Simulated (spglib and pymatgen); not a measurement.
## AlInSb2: one structure

```
AlInSb2
1.0
    2.27624     1.31419     7.40292
   -2.27624     1.31419     7.40292
    0.00000    -2.62838     7.40292
Al In Sb
1 1 2
Direct
  0.99971   0.99971   0.99971
  0.50033   0.50033   0.50033
  0.12056   0.12056   0.12056
  0.62941   0.62941   0.62941
```

### Question
Give the reciprocal lattice vectors (with 2π) and the volume of the Brillouin zone.

### Answer
rows in 1/Å:
```
 1.3802   0.7968   0.2829
-1.3802   0.7968   0.2829
 0.0000  -1.5937   0.2829
```

Zone volume 1.867 Å⁻³.

### Question
Reduce the Γ-centred 10×10×10 Monkhorst–Pack mesh by symmetry and time reversal: how many points are left?

### Answer
116 of 1000.

The structure is the DFT-relaxed one (GGA, GGA+U or r2SCAN) of Materials Project entry mp-1228866. Worked out with spglib and pymatgen to 0.01 Å.
